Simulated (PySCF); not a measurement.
Gas-phase reaction: 2 GaH + 2 C4H10 (isobutane) = 2 GaH(CH3)2 + C4H8 (isobutene)

Energies from PySCF, thermal terms from the rigid-rotor harmonic-oscillator model, ideal gas at 1 bar. † marks an energy on the PBE0/def2-TZVP geometry and frequencies. All species are closed-shell singlets. B3LYP is the form with VWN-RPA correlation. Ga: all electrons, no relativistic terms. GaH, GaH(CH3)2: computed as isolated molecules; such fragments, hydroxides, amides, oligomers or adducts are transient or little studied in the gas.

B3LYP/def2-TZVP† gives ΔH°(298 K) = -86 kJ.

**Question.** What do PBE/def2-TZVP†, ωB97M-V/def2-TZVP†, M06-2X/def2-TZVP† give?

**Answer.** PBE/def2-TZVP†: -109 kJ; ωB97M-V/def2-TZVP†: -100 kJ; M06-2X/def2-TZVP†: -111 kJ. For scale, ΔH°(298 K) is -86 kJ at this level, -100 kJ at ωB97M-V/def2-TZVP†, and runs from -160 to -38 kJ over the 17 levels computed.
